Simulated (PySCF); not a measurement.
Gas-phase reaction: 3 ethylsilane + 3 C4H6 (butadiene) ⇌ 3 H2CSiH2 + 5 C3H6 (propylene)

Computed with PySCF and rigid-rotor harmonic-oscillator thermochemistry at 1 bar. † marks an energy on the PBE0/def2-TZVP geometry and frequencies. MP2 and CCSD(T) freeze the core. All species are closed-shell singlets. B3LYP is the form with VWN-RPA correlation. H2CSiH2: computed as isolated molecules; such fragments, hydroxides, amides, oligomers or adducts are transient or little studied in the gas. MP2 isn't extrapolated to the basis-set limit. CCSD(T) isn't extrapolated to the basis-set limit.

CCSD(T)/def2-TZVPP† gives ΔH°(298 K) = 447 kJ.

Task: What do B3LYP/def2-TZVP†, PBE0/def2-QZVP†, MP2/def2-TZVPP† give?

Result: B3LYP/def2-TZVP†: 426 kJ; PBE0/def2-QZVP†: 464 kJ; MP2/def2-TZVPP†: 467 kJ. For scale, ΔH°(298 K) is 447 kJ at this level, 460 kJ at ωB97M-V/def2-TZVP†, and runs from 388 to 513 kJ over the 20 levels computed.
